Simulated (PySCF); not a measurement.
Gas-phase reaction: 2 SiHF₂ + HF → SiHF₃ + SiH₂F₂

Method: PySCF energies plus ideal-gas RRHO corrections (1 bar). † marks an energy on the PBE0/def2-TZVP geometry and frequencies; other levels use their own. CCSD(T) freezes the core. 6-31G* has spherical d functions here. Open shells (unrestricted): SiHF₂ (multiplicity 2); the rest are closed-shell singlets. B3LYP is the form with VWN-RPA correlation. SiHF₂: computed as isolated molecules; such fragments, hydroxides, amides, oligomers or adducts are transient or little studied in the gas. CCSD(T) isn't extrapolated to the basis-set limit.

| level | ΔH°(298 K), kJ |
|---|---|
| B3LYP/def2-TZVP† | -502 |
| BLYP/def2-TZVP† | ___ |
| CCSD(T)/def2-TZVPP† | -523 |
| HF/6-31G* | ___ |
| HF/def2-TZVP† | -471 |
| PBE0/def2-TZVP | -494 |
| LDA/def2-TZVP† | ___ |

Task: Fill in the missing entries.

Result: 
- BLYP/def2-TZVP†, ΔH°(298 K), kJ: -481
- HF/6-31G*, ΔH°(298 K), kJ: -506
- LDA/def2-TZVP†, ΔH°(298 K), kJ: -525
